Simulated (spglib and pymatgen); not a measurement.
Zr₅In₃Cu structure problem

An unreduced description of a crystal follows.

```cif
data_Cu2In6Zr10
_chemical_formula_sum 'Cu2 In6 Zr10'
_space_group_name_H-M_alt 'P 1'
_space_group_IT_number 1
_cell_length_a 10.66950
_cell_length_b 10.66950
_cell_length_c 8.83926
_cell_angle_alpha 145.941
_cell_angle_beta 114.471
_cell_angle_gamma 48.942
loop_
_space_group_symop_operation_xyz
  'x, y, z'
loop_
_atom_site_label
_atom_site_type_symbol
_atom_site_fract_x
_atom_site_fract_y
_atom_site_fract_z
_atom_site_occupancy
Cu1 Cu 0.52455 0.20892 0.02171 1
Cu2 Cu 0.52455 0.70892 0.52171 1
In1 In 0.52455 0.95892 0.39358 1
In2 In 0.52455 0.45892 0.64984 1
In3 In 0.14642 0.33705 0.14984 1
In4 In 0.90268 0.08079 0.89358 1
In5 In 0.90268 0.58079 0.77171 1
In6 In 0.14642 0.83705 0.27171 1
Zr1 Zr 0.52455 0.45892 0.00185 1
Zr2 Zr 0.25469 0.22878 0.77171 1
Zr3 Zr 0.25469 0.72878 0.54157 1
Zr4 Zr 0.52455 0.95892 0.04157 1
Zr5 Zr 0.19122 0.04225 0.18838 1
Zr6 Zr 0.85788 0.37559 0.85505 1
Zr7 Zr 0.79441 0.68906 0.50185 1
Zr8 Zr 0.85788 0.87559 0.35505 1
Zr9 Zr 0.79441 0.18906 0.27171 1
Zr10 Zr 0.19122 0.54225 0.68838 1
```

Problem. What is the symmetry of this crystal? Give space group, standard cell and sites.

Solution. Hexagonal, point group 6/mmm, Pearson symbol hP18; the primitive cell holds 18 atoms. Sites, in one of the equivalent choices of origin:

Space group P6₃/mcm (No. 193); a = 8.8393 Å, b = 8.8393 Å, c = 5.9754 Å, α = 90.00°, β = 90.00°, γ = 120.00°

```json
[
 {"atom": "Zr", "site": "6g", "symmetry": "m2m", "x": "0.2699", "y": "0.2699", "z": "0.7500"},
 {"atom": "Zr", "site": "4d", "symmetry": "3.2", "x": "0.3333", "y": "0.6667", "z": "0.0000"},
 {"atom": "In", "site": "6g", "symmetry": "m2m", "x": "0.3781", "y": "0.3781", "z": "0.2500"},
 {"atom": "Cu", "site": "2b", "symmetry": "-3.m", "x": "0.0000", "y": "0.0000", "z": "0.0000"}
]
```

Coordinates from mp-1189765 of the Materials Project (computed, not measured). Analysis: spglib and pymatgen, 0.01 Å.
